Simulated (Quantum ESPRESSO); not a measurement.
Field gradients of Ba3MoO6 from a PBE PAW density (pw.x of a modified build of Quantum ESPRESSO, JTH datasets) with the all-electron reconstruction of Petrilli and co-workers. The input of pw.x:

```
&CONTROL
  calculation = 'scf'
  prefix = 'x'
  pseudo_dir = './pseudo'
  outdir = './out'
  tprnfor = .true.
/
&SYSTEM
  ibrav = 0
  nat = 10
  ntyp = 3
  ecutwfc = 45
  ecutrho = 180
  occupations = 'fixed'
  nbnd = 44
/
&ELECTRONS
  conv_thr = 1e-11
/
ATOMIC_SPECIES
Ba 137.327 Ba.GGA_PBE-JTH.UPF
Mo 95.950 Mo.GGA_PBE-JTH.UPF
O 15.999 O.GGA_PBE-JTH.UPF
CELL_PARAMETERS angstrom
    0.000000000000     4.488925000000     4.488925000000
    4.488925000000     0.000000000000     4.488925000000
    4.488925000000     4.488925000000     0.000000000000
ATOMIC_POSITIONS crystal
Ba     0.250000000000     0.250000000000     0.250000000000
Ba     0.750000000000     0.750000000000     0.750000000000
Ba     0.500000000000     0.500000000000     0.500000000000
Mo     0.000000000000     0.000000000000     0.000000000000
O      0.782740000000     0.217260000000     0.217260000000
O      0.217260000000     0.782740000000     0.782740000000
O      0.217260000000     0.782740000000     0.217260000000
O      0.782740000000     0.217260000000     0.782740000000
O      0.217260000000     0.217260000000     0.782740000000
O      0.782740000000     0.782740000000     0.217260000000
K_POINTS automatic
5 5 5 0 0 0
```
The geometry is a computed Materials Project entry, not a measured one. It is Ba3MoO6 in Fm-3m; whether this form has been observed was not checked. Stability against distortions was not tested. Forces on the atoms reach 0.48 eV/Å at this level. The run has no spin polarisation.

Vzz is the sum of three terms, each taken along its main axis: the smooth valence density, the ions (nucleus and frozen core) with the augmentation charges of all other spheres, and the all-electron minus smooth density in the atom's own sphere. The split hangs on the datasets.  Cores are frozen. Against all-electron runs on small test molecules, this scheme's |Vzz| missed by −2 to +6 % on O.

| site | smooth valence density | ions and other spheres | own sphere | Vzz (a.u.) |
|---|---|---|---|---|
| O (atoms 5, 6, 7, 8, 9, 10) | -0.507 | 0.485 | [?] | [?] |

Task: Complete the blanks.

Result: 
- O (atoms 5, 6, 7, 8, 9, 10), own sphere: -0.143
- O (atoms 5, 6, 7, 8, 9, 10), Vzz (a.u.): -0.166
